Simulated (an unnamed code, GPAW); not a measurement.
**How InF (model structure) absorbs and reflects light**

Aim: the dielectric function of InF (model structure), and the optical constants that follow from it. The structure is a model built here, which may or may not match a known phase. It was built so: All Cl replaced by F in the Cmc2_1 structure of InCl. The cell is first relaxed with the unnamed code.

Calculated with GPAW 26.7.0; DFT, LDA, plane-wave PAW (GPAW data sets), scalar-relativistic, RPA, optical limit.

## Step 1: Starting point

Symmetry: Cmc2_1, No. 36, orthorhombic system. The conventional cell has a = 3.679 Å, b = 10.375 Å, c = 3.790 Å, α = 90.00°, β = 90.00°, γ = 90.00°. Nearest to In lie 1 F at 2.40 Å. Nearest to F lie 1 In at 2.40 Å. All Cl replaced by F in the Cmc2_1 structure of InCl. Farther neighbours and most contacts between anions are not listed.

## Step 2: Relaxation

Spectra hang on bond lengths, so the cell is first brought to its minimum.

This step: DFT, LDA, plane-wave PAW, default files, scalar-relativistic, relaxation (unnamed code).

The input, input.yaml:

```yaml
crystal:
  lattice:
    - [1.83960497, -5.18753026, 0.0]
    - [1.83960497, 5.18753026, 0.0]
    - [0.0, 0.0, 3.78989226]
  atoms:
    - { symbol: In, position: [0.613621, 0.386379, 0.750097] }
    - { symbol: In, position: [0.386379, 0.613621, 0.250097] }
    - { symbol: F, position: [0.844461, 0.155539, 0.765903] }
    - { symbol: F, position: [0.155539, 0.844461, 0.265903] }
kpoints:
  mp_grid: { grid: [7, 7, 6] }
scf:
  occupations: { method: fermi_dirac, width: 0.05 }
hamiltonian:
  xc: lda
output:
  forces: true
  stress: true
relax:
  f_tol: 0.02
  max_steps: 50
  cell: {}
```

Launch:

```bash
dft run input.yaml --threads 1 --pin off --max-ram 4096MiB --backend cpu --events-out ev --progress --plain --runs-dir out
```

Numbers of over 12 decimals in the logs are rounded to 6 here.

What it wrote:

```text
Engine: dft, aarch64-unknown-linux-gnu
Pseudopotentials: kind: paw
Pseudopotential: In, paw, valence charge 13, recommended cutoff 420 eV (normal), In.paw
Pseudopotential: F, paw, valence charge 7, recommended cutoff 420 eV (normal), F.paw
Functional definition: SPW92
  exchange = slater_x
  correlation = pw_c
Crystal: 4 atoms, lattice volume = 72.334 Å³
Basis set: ecut = 420 eV, 1407 PW (Γ)
Bands: 24, of which v1, the nominal top of the filled ones, is band 20 counted from 1 (19 counted from 0)
Symmetry: 4 space group operations
Space group: Cmc21 (ITA 36), of the structure as read, at distance tolerance 4.2e-5 Å
k-points: 64 of 294 (time reversal used)
Non-local potential: In, projectors of the file, l = 0: 2, l = 1: 2, l = 2: 2, l = 3: 2
Non-local potential: F, projectors of the file, l = 0: 2, l = 1: 2, l = 2: 1
PAW form: soft (Blöchl's): semilocal exchange-correlation on the pseudo side does not see the compensation charge
PAW frozen core: In, regenerated for the run's functional, and the local potential with it (the file was generated under x = pbe(κ = 0.804, μ = 0.219515), c = pbe(β = 0.066725))
PAW frozen core: F, regenerated for the run's functional, and the local potential with it (the file was generated under x = pbe(κ = 0.804, μ = 0.219515), c = pbe(β = 0.066725))
PAW one-centre angular grid: In, 590 points (default); XC on 64 Gauss nodes
PAW one-centre angular grid: F, 110 points (default); XC on 64 Gauss nodes
Initial density: superposition of atomic densities (neutral atoms: chi_scale 0, normalization atom), corrected by the library's trained network
Initial wavefunctions: pseudopotential atomic-orbital guess
Functional: x = slater, c = lda
SCF iter   1: F=—  HF=-12502.321820 eV  |F-HF|=—  |Δ(HF+E_count)|=         —  Δρ=1.90e-2  dr2=2.04e-1  ethr=1.77e-3  ⟨swp⟩=6.0  Hψ=6374  notcnv=0
preconditioner: auto → Resta (q_TF=auto, 2.472 Å⁻¹)  ε∞=4.6  [insulator: Δε(μ)=0.182 eV  Ē_g=14.590 eV  σ=0.050 eV  W_gap=0.70  n_scr=22 (ndim 8)  ℏωp=27.6 eV  f_vac=0.004  D(μ)=0.20/eV (n_scr^D=0)  ε∞_Penn≈4.6]
SCF iter   2: F=—  HF=-12502.272416 eV  |F-HF|=—  |Δ(HF+E_count)|=   4.94e-2  Δρ=5.36e-3  dr2=2.21e-2  ethr=5.09e-4  ⟨swp⟩=2.6  Hψ=3177  notcnv=0
SCF iter   3: F=—  HF=-12502.266475 eV  |F-HF|=—  |Δ(HF+E_count)|=   5.94e-3  Δρ=1.35e-3  dr2=1.24e-3  ethr=5.53e-5  ⟨swp⟩=2.3  Hψ=2446  notcnv=0
SCF iter   4: F=—  HF=-12502.266069 eV  |F-HF|=—  |Δ(HF+E_count)|=   4.06e-4  Δρ=1.68e-4  dr2=2.14e-5  ethr=3.09e-6  ⟨swp⟩=2.5  Hψ=2439  notcnv=0
SCF iter   5: F=—  HF=-12502.266066 eV  |F-HF|=—  |Δ(HF+E_count)|=   3.19e-6  Δρ=5.51e-5  dr2=2.29e-6  ethr=5.36e-8  ⟨swp⟩=2.3  Hψ=2637  notcnv=0
SCF iter   6: F=-12502.266066 eV  HF=-12502.266066 eV  |F-HF|=2.96e-8  |Δ(HF+E_count)|=   1.75e-7  Δρ=1.12e-5  dr2=9.57e-8  ethr=2.50e-10  ⟨swp⟩=3.6  Hψ=6888  notcnv=0
SCF 1 converged in 6 iterations: F = -12502.266066 eV  dr2 = 9.57e-8
  greatest PAW one-centre occupation: 0.985 electrons in one spin orbital (limit 2), on the In atom at site 0 (counted from 0), in its partial waves of l = 2
relax step   1: F+E_penalty+E_count = -12502.26606620 eV  Δ(F+E_penalty+E_count) = +0.000e0 eV  max|allowed force component| = 6.019e-1 eV/Å  Δτ_max = 0.0000 Å  P = -0.728 GPa  Ω = 72.334 Å³  (6 SCF iters, dr2 threshold 1.00e-7 eV, accepted)
Crystal: 4 atoms, lattice volume = 73.851 Å³
Basis set: ecut = 420 eV, 1439 PW (Γ)
Initial density: handed on by an earlier stage of this run
Initial wavefunctions: those handed on with the density
iter 1 solved again at ethr=5.09e-4 eV; its pass at ethr=3.10e-3 eV (dr2=2.03e-1 eV) is discarded
SCF iter   1: F=—  HF=-12502.445266 eV  |F-HF|=—  |Δ(HF+E_count)|=         —  Δρ=1.71e-2  dr2=2.03e-1  ethr=5.09e-4  ⟨swp⟩=1.0  Hψ=9532  notcnv=0
preconditioner: auto → none  [insulator: Δε(μ)=0.443 eV  Ē_g=14.957 eV  σ=0.050 eV  W_gap=0.97  n_scr=14 (ndim 8)  ℏωp=27.3 eV  f_vac=0.016  D(μ)=0.01/eV (n_scr^D=0)  ε∞_Penn≈4.3]
SCF iter   2: F=—  HF=-12502.383781 eV  |F-HF|=—  |Δ(HF+E_count)|=   6.15e-2  Δρ=7.26e-3  dr2=5.18e-2  ethr=5.08e-4  ⟨swp⟩=3.0  Hψ=3107  notcnv=0
SCF iter   3: F=—  HF=-12502.371564 eV  |F-HF|=—  |Δ(HF+E_count)|=   1.22e-2  Δρ=4.20e-3  dr2=9.01e-3  ethr=1.30e-4  ⟨swp⟩=2.2  Hψ=3277  notcnv=0
SCF iter   4: F=—  HF=-12502.369704 eV  |F-HF|=—  |Δ(HF+E_count)|=   1.86e-3  Δρ=1.71e-3  dr2=1.22e-3  ethr=2.25e-5  ⟨swp⟩=2.1  Hψ=2386  notcnv=0
SCF iter   5: F=—  HF=-12502.369414 eV  |F-HF|=—  |Δ(HF+E_count)|=   2.90e-4  Δρ=7.30e-4  dr2=7.79e-5  ethr=3.06e-6  ⟨swp⟩=3.0  Hψ=2825  notcnv=0
SCF iter   6: F=—  HF=-12502.369433 eV  |F-HF|=—  |Δ(HF+E_count)|=   1.96e-5  Δρ=1.42e-4  dr2=2.54e-6  ethr=1.95e-7  ⟨swp⟩=2.2  Hψ=2393  notcnv=0
SCF iter   7: F=-12502.369434 eV  HF=-12502.369434 eV  |F-HF|=1.68e-8  |Δ(HF+E_count)|=   9.66e-7  Δρ=1.71e-5  dr2=4.44e-8  ethr=1.00e-9  ⟨swp⟩=4.7  Hψ=5561  notcnv=0
SCF 2 converged in 7 iterations: F = -12502.369434 eV  dr2 = 4.44e-8
  greatest PAW one-centre occupation: 0.986 electrons in one spin orbital (limit 2), on the In atom at site 0 (counted from 0), in its partial waves of l = 2
relax step   2: F+E_penalty+E_count = -12502.36943418 eV  Δ(F+E_penalty+E_count) = -1.034e-1 eV  max|allowed force component| = 3.741e-1 eV/Å  Δτ_max = 0.1257 Å  P = +0.259 GPa  Ω = 73.851 Å³  energy of the carried Pulay correction = -4.653e-3 eV  (7 SCF iters, dr2 threshold 4.00e-7 eV, accepted)
Crystal: 4 atoms, lattice volume = 73.903 Å³
Basis set: ecut = 420 eV, 1443 PW (Γ)
iter 1 solved again at ethr=4.54e-4 eV; its pass at ethr=3.10e-3 eV (dr2=1.82e-1 eV) is discarded
SCF iter   1: F=—  HF=-12502.481174 eV  |F-HF|=—  |Δ(HF+E_count)|=         —  Δρ=1.34e-2  dr2=1.79e-1  ethr=4.54e-4  ⟨swp⟩=1.0  Hψ=8321  notcnv=0
preconditioner: auto → none  [insulator: Δε(μ)=0.321 eV  Ē_g=14.852 eV  σ=0.050 eV  W_gap=0.91  n_scr=14 (ndim 8)  ℏωp=27.3 eV  f_vac=0.013  D(μ)=0.05/eV (n_scr^D=0)  ε∞_Penn≈4.4]
SCF iter   2: F=—  HF=-12502.443061 eV  |F-HF|=—  |Δ(HF+E_count)|=   3.81e-2  Δρ=7.72e-3  dr2=7.38e-2  ethr=4.48e-4  ⟨swp⟩=2.9  Hψ=3073  notcnv=0
SCF iter   3: F=—  HF=-12502.425012 eV  |F-HF|=—  |Δ(HF+E_count)|=   1.80e-2  Δρ=3.33e-3  dr2=3.52e-3  ethr=1.85e-4  ⟨swp⟩=3.0  Hψ=3396  notcnv=0
SCF iter   4: F=—  HF=-12502.424158 eV  |F-HF|=—  |Δ(HF+E_count)|=   8.54e-4  Δρ=1.43e-3  dr2=5.01e-4  ethr=8.80e-6  ⟨swp⟩=2.0  Hψ=2811  notcnv=0
SCF iter   5: F=—  HF=-12502.424071 eV  |F-HF|=—  |Δ(HF+E_count)|=   8.73e-5  Δρ=5.60e-4  dr2=2.88e-5  ethr=1.25e-6  ⟨swp⟩=2.0  Hψ=2484  notcnv=0
SCF iter   6: F=—  HF=-12502.424082 eV  |F-HF|=—  |Δ(HF+E_count)|=   1.12e-5  Δρ=4.44e-5  dr2=2.29e-7  ethr=1.00e-9  ⟨swp⟩=4.1  Hψ=6384  notcnv=0
[...]
relax step  13: F+E_penalty+E_count = -12502.59290522 eV  Δ(F+E_penalty+E_count) = -2.054e-4 eV  max|allowed force component| = 4.339e-2 eV/Å  Δτ_max = 0.0463 Å  P = -0.271 GPa  Ω = 68.517 Å³  energy of the carried Pulay correction = +1.215e-2 eV  (9 SCF iters, accepted)
relax step  14: F+E_penalty+E_count = -12502.59218663 eV  Δ(F+E_penalty+E_count) = +7.186e-4 eV  max|allowed force component| = 6.152e-2 eV/Å  Δτ_max = 0.0210 Å  P = -0.227 GPa  Ω = 68.705 Å³  energy of the carried Pulay correction = +1.153e-2 eV  (6 SCF iters, dr2 threshold 2.54e-7 eV, rejected (line search))
relax step  15: F+E_penalty+E_count = -12502.59332660 eV  Δ(F+E_penalty+E_count) = -4.214e-4 eV  max|allowed force component| = 5.777e-3 eV/Å  Δτ_max = 0.0102 Å  P = -0.038 GPa  Ω = 68.606 Å³  energy of the carried Pulay correction = +1.186e-2 eV  (9 SCF iters, accepted)
relax step  16: F+E_penalty+E_count = -12502.59315547 eV  Δ(F+E_penalty+E_count) = +1.711e-4 eV  max|allowed force component| = 2.325e-3 eV/Å  Δτ_max = 0.0105 Å  P = -0.011 GPa  Ω = 68.689 Å³  energy of the carried Pulay correction = +1.159e-2 eV  (10 SCF iters, accepted)
relax step  17: F+E_penalty+E_count = -12502.59338850 eV  Δ(F+E_penalty+E_count) = -2.330e-4 eV  max|allowed force component| = 4.997e-4 eV/Å  Δτ_max = 0.0014 Å  P = +0.001 GPa  Ω = 68.624 Å³  energy of the carried Pulay correction = +1.180e-2 eV  (7 SCF iters, dr2 threshold 6.83e-9 eV, accepted)
relax step  18: F+E_penalty+E_count = -12502.61418559 eV  Δ(F+E_penalty+E_count) = -2.080e-2 eV  max|allowed force component| = 1.818e-3 eV/Å  Δτ_max = 0.0000 Å  P = +0.368 GPa  Ω = 68.624 Å³  stress off target by 7.31e-1 GPa  SCF on the basis re-selected at this cell (its energy is not comparable with the rows above)  (7 SCF iters)
relax step  19: F+E_penalty+E_count = -12502.61516711 eV  Δ(F+E_penalty+E_count) = -9.815e-4 eV  max|allowed force component| = 1.965e-2 eV/Å  Δτ_max = 0.0094 Å  P = -0.104 GPa  Ω = 69.312 Å³  energy of the carried Pulay correction = -2.186e-3 eV  (6 SCF iters, dr2 threshold 4.00e-7 eV, accepted)
relax step  20: F+E_penalty+E_count = -12502.61519977 eV  Δ(F+E_penalty+E_count) = -3.266e-5 eV  max|allowed force component| = 1.313e-3 eV/Å  Δτ_max = 0.0059 Å  P = -0.025 GPa  Ω = 69.355 Å³  energy of the carried Pulay correction = -2.321e-3 eV  (6 SCF iters, dr2 threshold 1.28e-7 eV, accepted)
relax step  21: F+E_penalty+E_count = -12502.61796600 eV  Δ(F+E_penalty+E_count) = -2.766e-3 eV  max|allowed force component| = 1.485e-3 eV/Å  Δτ_max = 0.0000 Å  P = +0.041 GPa  Ω = 69.355 Å³  stress off target by 1.18e-1 GPa  SCF on the basis re-selected at this cell (its energy is not comparable with the rows above)  (6 SCF iters)
relax step  22: F+E_penalty+E_count = -12502.61745332 eV  Δ(F+E_penalty+E_count) = +5.127e-4 eV  max|allowed force component| = 5.409e-3 eV/Å  Δτ_max = 0.0047 Å  P = -0.050 GPa  Ω = 69.552 Å³  energy of the carried Pulay correction = -6.202e-4 eV  (6 SCF iters, dr2 threshold 3.51e-8 eV, accepted)
relax step  23: F+E_penalty+E_count = -12502.61750357 eV  Δ(F+E_penalty+E_count) = -5.025e-5 eV  max|allowed force component| = 2.502e-2 eV/Å  Δτ_max = 0.0038 Å  P = +0.104 GPa  Ω = 69.519 Å³  energy of the carried Pulay correction = -5.041e-4 eV  (6 SCF iters, dr2 threshold 1.94e-8 eV, rejected (line search))
relax step  24: F+E_penalty+E_count = -12502.61764063 eV  Δ(F+E_penalty+E_count) = -1.873e-4 eV  max|allowed force component| = 2.621e-3 eV/Å  Δτ_max = 0.0035 Å  P = -0.006 GPa  Ω = 69.505 Å³  energy of the carried Pulay correction = -4.640e-4 eV  (6 SCF iters, accepted)
iter 1 solved again at ethr=5.11e-8 eV; its pass at ethr=3.10e-3 eV (dr2=2.04e-5 eV) is discarded
SCF iter   1: F=—  HF=-12502.618189 eV  |F-HF|=—  |Δ(HF+E_count)|=         —  Δρ=4.29e-5  dr2=1.67e-7  ethr=5.11e-8  ⟨swp⟩=3.5  Hψ=10982  notcnv=0
preconditioner: auto → none  [insulator: Δε(μ)=0.136 eV  Ē_g=15.302 eV  σ=0.050 eV  W_gap=0.58  n_scr=14 (ndim 8)  ℏωp=28.2 eV  f_vac=0.000  D(μ)=0.38/eV (n_scr^D=0)  ε∞_Penn≈4.4]
SCF iter   2: F=—  HF=-12502.618188 eV  |F-HF|=—  |Δ(HF+E_count)|=   1.16e-6  Δρ=1.93e-5  dr2=3.09e-8  ethr=4.18e-10  ⟨swp⟩=2.0  Hψ=2425  notcnv=0
SCF iter   3: F=—  HF=-12502.618188 eV  |F-HF|=—  |Δ(HF+E_count)|=   3.54e-8  Δρ=3.50e-6  dr2=2.72e-9  ethr=7.73e-11  ⟨swp⟩=2.3  Hψ=2278  notcnv=0
SCF iter   4: F=—  HF=-12502.618188 eV  |F-HF|=—  |Δ(HF+E_count)|=  4.26e-10  Δρ=6.84e-7  dr2=4.50e-10  ethr=6.79e-12  ⟨swp⟩=2.0  Hψ=2818  notcnv=0
iter 5 did not close the SCF: its close was put off for the readings that it lacked (scf_convergence_deferred on its scf_iter line)
SCF iter   5: F=-12502.618188 eV  HF=-12502.618188 eV  |F-HF|=7.28e-12  |Δ(HF+E_count)|=  1.04e-10  Δρ=3.06e-7  dr2=9.51e-12  ethr=1.12e-12  ⟨swp⟩=2.0  Hψ=2626  notcnv=0
SCF iter   6: F=-12502.618188 eV  HF=-12502.618188 eV  |F-HF|=3.64e-12  |Δ(HF+E_count)|=  1.09e-11  Δρ=2.28e-8  dr2=8.37e-14  ethr=1.00e-12  ⟨swp⟩=2.7  Hψ=4687  notcnv=0
SCF 25 converged in 6 iterations: F = -12502.618188 eV  dr2 = 8.37e-14
relax step  25: F+E_penalty+E_count = -12502.61818837 eV  Δ(F+E_penalty+E_count) = -5.477e-4 eV  max|allowed force component| = 2.654e-3 eV/Å  Δτ_max = 0.0000 Å  P = +0.000 GPa  Ω = 69.505 Å³  stress off target by 3.16e-2 GPa  SCF on the basis re-selected at this cell (its energy is not comparable with the rows above)  (6 SCF iters)
basis re-selected at this cell: Δ(F+E_penalty+E_count) = -5.477e-4 eV, ΔP = +0.006 GPa vs the last step (what re-selecting the basis moved, of the pressure what is left beyond the Pulay correction that the steps carried, after the strain that the cell walked since its last selection, with what the two solves' SCF thresholds leave and, on support functions, any second-order correction that the steps lacked; it is no m [...]
SCF converged after 6 iterations
Free energy (F): -12502.618188 eV
Harris-Foulkes:  -12502.618188 eV  (|F-HF|=3.64e-12)
Internal energy: -12502.614754 eV  (E = F + TS)
E sigma→0 (E₀):  -12502.616471 eV
Entropy (-TS):   -0.003434 eV (-0.859 meV/atom)
Fermi energy:    8.628962 eV
--- Per-component energies (eV) ---
  E_band       = -123.461354
  E_kinetic    = 893.782089
  E_local      = -3346.758021  (includes V_loc(G=0)·N_el)
  E_nonlocal   = 891.557478
  E_hartree    = 1287.070171
  E_xc         = -583.840870
  E_vxc        = -404.711088  (∫ρ·V_xc dr)
  E_paw        = -8400.215033  (= ΣΔE_a)
  E_vpaw       = -731.476239  (= ΣTr[D̂ρ^β])
  E_aug_tail   = 0.004082  (compensation charges beyond the density's cutoff)
  E_ewald      = -3245.010227
  E_core_change = 0.795576  (= ΣΔE_core)
  E_smearing   = -0.003434  (= −TS)
  E_closure    = 0.000000  (closes the sum)
  Σ components = -12502.618188   (vs F -12502.618188, Δ=0.00e0)
--- Forces (eV/Å), atoms counted from 1 ---
  atom   1  In     0.00000000    -0.00265354    -0.00086386
  atom   2  In     0.00000000     0.00265354    -0.00086386
  atom   3  F      0.00000000    -0.00188159     0.00086635
  atom   4  F      0.00000000     0.00188159     0.00086635
  max |Σ_I F_I| component: 4.98e-6 eV/Å
--- Stress (GPa, compression-positive) ---
       -0.003142       0.000000       0.000000
        0.000000      -0.027655       0.000000
        0.000000       0.000000       0.031642
  P = ⅓ Tr σ = 0.0003 GPa (0.003 kbar)
--- Relaxed structure (22 steps of the walk, 18 accepted, 3 SCFs on fresh bases) ---
  F+E_penalty+E_count = -12502.61818837 eV   max|allowed force component| = 2.654e-3 eV/Å   (the final SCF, on the basis selected at the relaxed cell)
  cell:  # Å, volume = 69.5049 Å³
    - [1.549304, -5.514611, 0.0]
    - [1.549304, 5.514611, 0.0]
    - [0.0, 0.0, 4.067557]
  atoms:
    - { symbol: In, position: [0.611042, 0.388958, 0.704361] }
    - { symbol: In, position: [0.388958, 0.611042, 0.204361] }
    - { symbol: F, position: [0.809747, 0.190253, 0.811639] }
    - { symbol: F, position: [0.190253, 0.809747, 0.311639] }
```

Wall time 3.8 min (1 thread of Arm Neoverse V2, shared host); peak memory 0.41 GiB.

Step by step (22 of 25):

```
step  energy less that of the first step (eV)  largest force component (eV/Å)  pressure (GPa)  volume (Å³)
   1                                   0.0000                          0.6019           -0.73        72.33
   2                                  -0.1034                          0.3741            0.26        73.85
   3                                  -0.1580                          0.2480           -0.16        73.90
   4                                  -0.2416                          0.1634           -1.29        72.34
   6                                  -0.3149                          0.0808            0.90        65.71
   7                                  -0.3154                          0.1156           -0.69        68.32
   8                                  -0.3216                          0.0308           -0.20        68.09
   9                                  -0.3247                          0.0269            0.01        67.56
  10                                  -0.3266                          0.0261            0.18        67.70
  11                                  -0.2609                          0.3439            1.98        69.98
  12                                  -0.3108                          0.2238           -1.53        70.08
  14                                  -0.3261                          0.0615           -0.23        68.71
  15                                  -0.3273                          0.0058           -0.04        68.61
  16                                  -0.3271                          0.0023           -0.01        68.69
  17                                  -0.3273                          0.0005            0.00        68.62
 18*                                  -0.3481                          0.0018            0.37        68.62
  19                                  -0.3491                          0.0196           -0.10        69.31
  20                                  -0.3491                          0.0013           -0.03        69.35
  22                                  -0.3514                          0.0054           -0.05        69.55
  23                                  -0.3514                          0.0250            0.10        69.52
  24                                  -0.3516                          0.0026           -0.01        69.50
 25*                                  -0.3521                          0.0027            0.00        69.50
```

Relaxation steps marked * repeat the geometry before them on a plane-wave basis chosen anew for their cell, so energy and pressure can jump there. Other such steps can lie between the rows shown. Relaxation steps 11, 12, 14, 23 were tried and not accepted.

The run keeps the 4 symmetry operations that it works with, so distortions that break them were not tested.

```
     cell as run  before   after  change
           a (Å)   5.504   5.728  +4.1 %
           b (Å)   5.504   5.728  +4.1 %
           c (Å)   3.790   4.068  +7.3 %
           γ (°)  140.95  148.62  +5.4 %
volume (Å³/atom)   18.08   17.38  -3.9 %
```

The atoms that moved most (Å, as changes of fractional coordinates times the final cell):

```
atom     dx      dy      dz  length
  F4  0.000  -0.383   0.186   0.426
  F3  0.000   0.383   0.186   0.426
 In2  0.000  -0.028  -0.186   0.188
 In1  0.000   0.028  -0.186   0.188
```

Final coordinates:

```xyz
4
Lattice="1.5493 -5.5146 0.0000 1.5493 5.5146 0.0000 0.0000 0.0000 4.0676" Properties=species:S:1:pos:R:3 pbc="T T T"
In    1.5493   -1.2247    2.8650
In    1.5493    1.2247    0.8313
F     1.5493   -3.4163    3.3014
F     1.5493    3.4163    1.2676
```

The relaxation ends with a largest force component of 0.0027 eV/Å and a pressure of 0.00 GPa.

[end of part 1 of 3]

[Machine, clock and banner lines and Python warnings are left out of the logs.]

[Logs are printed without paths, hosts, clocks, repeated set-up lines and the standing remarks that a program may print on its own settings, such as how far it seeks lower states.]

[Hosts, paths, dates, database ids (printed as entryN), source tags and the programs' standing remarks are cut or masked in the printed files.]
